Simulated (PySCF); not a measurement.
Gas-phase reaction: 6 HOI ⇌ 3 I2 + 2 HO2 + 2 H2O

Method: PySCF energies plus ideal-gas RRHO corrections (1 bar). † marks an energy on the PBE0/def2-TZVP geometry and frequencies. CCSD(T) freezes the core. Open shells (unrestricted): HO2 (multiplicity 2); the rest are closed-shell singlets. I: scalar-relativistic def2 core potential, no spin-orbit coupling. CCSD(T) isn't extrapolated to the basis-set limit.

CCSD(T)/def2-SVP† gives ΔH°(298 K) = -38 kJ.

What do LDA/def2-TZVP†, ωB97M-V/def2-TZVP†, ωB97X-V/def2-TZVP† give?

LDA/def2-TZVP†: 114 kJ; ωB97M-V/def2-TZVP†: 70 kJ; ωB97X-V/def2-TZVP†: 54 kJ. For scale, ΔH°(298 K) is -38 kJ at this level, 70 kJ at ωB97M-V/def2-TZVP†, and runs from -129 to 208 kJ over the 18 levels computed.
